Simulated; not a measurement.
Process, species as SMILES: Oc1c[c-]co1 → Oc1cc[c-]o1
Geometries: B3LYP-D3(BJ)/def2-TZVP minima from the program, one conformer each, not searched for the lowest.

Property: isomerisation energy (electronic energy difference), in kcal/mol. Valence correlation only, unless marked. Spin-orbit coupling is left out. Non-relativistic. Anions need diffuse functions: aug- sets have them; def2-D sets add few; the other sets have none. Basis-set limits of correlation are two-point, X^-3; Hartree-Fock from the larger set.

```csv
level,program,isomerisation energy (kcal/mol)
HF/cc-pVQZ,unnamed code,-6.1
HF/cc-pV5Z,unnamed code,-6.1
```

Question: What does CCSD(T)/CBS(aug-cc-pVTZ,aug-cc-pVQZ) give?

Answer: -5.7 kcal/mol
